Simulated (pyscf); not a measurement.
9 silicon, germanium or tin steps of one kind (four-centre exchange, closed-shell): barrier in kcal/mol, from the separated reactants or the lowest minimum found. Structures and frequencies: ωB97X-D3(BJ)/def2-SVP in PySCF. Functionals in def2-TZVP; the last column is ωB97M-D3(BJ)/def2-TZVP. Rows were drawn at random from the steps of this kind and element class whose saddle was verified and whose references are stable.

| step | PBE | B3LYP-D3(BJ) | M06-2X | ωB97M-D3(BJ) |
|---|---|---|---|---|
| `[SiH3][O][PH2]` + `[OH2]` → `[OH][PH][O][SiH3]` + `[H][H]` | 45.2 | 52.3 | 53.8 | 53.0 |
| `[CH3][SnH3]` + `[ClH]` → `[CH4]` + `[Cl][SnH3]` | 23.9 | 27.3 | 25.4 | 29.7 |
| `[GeH3][CH2][GeH3]` + `[ClH]` -> `[Cl][GeH3]` + `[CH3][GeH3]` | 36.5 | 39.5 | 37.7 | 41.0 |
| `[OH][Si]([Cl])([Cl])[Cl]` + `[OH][SiH3]` → `[OH][SiH2][O][Si]([Cl])([Cl])[Cl]` + `[H][H]` | 29.2 | 32.2 | 33.7 | 33.1 |
| `[CH3][SiH2][Cl]` + `[H][H]` -> `[CH4]` + `[SiH3][Cl]` | 60.7 | 68.1 | 69.9 | 68.5 |
| `[CH3][Sn]([Cl])([Cl])[Cl]` + `[FH]` → `[CH4]` + `[F][Sn]([Cl])([Cl])[Cl]` | 25.8 | 30.8 | 29.8 | 31.4 |
| `[OH][SiH2][F]` + `[OH][SiH3]` → `[OH][SiH2][O][SiH2][F]` + `[H][H]` | 28.1 | 31.6 | 32.4 | 31.9 |
| `[NH2][SiH2][NH][SiH2][NH2]` + `[FH]` -> `[NH2][SiH2][NH][SiH]([NH2])[F]` + `[H][H]` | 13.1 | 18.7 | 20.2 | 18.6 |
| `[ClH]` + `[OH][GeH2][Cl]` → `[Cl][GeH2][Cl]` + `[OH2]` | 10.0 | 12.2 | 12.1 | 13.4 |

Differences from the last column (kcal/mol): PBE: mean -5.3, median -5.4, mean size 5.3, lower in 9 of 9; B3LYP-D3(BJ): mean -0.9, median -0.7, mean size 0.9, lower in 8 of 9; M06-2X: mean -0.6, median +0.5, mean size 1.7, lower in 4 of 9. PBE is closest for row 9 (3.5 kcal/mol apart) and farthest for row 1 (7.8 kcal/mol). PBE, r²SCAN and M06-2X carry no added dispersion term. The last column is a level with limits of its own. Each barrier is that of the saddle found. Elements up to Kr have no core potential and no relativistic terms here. Elements past Kr carry the def2 core potentials, without spin-orbit coupling.
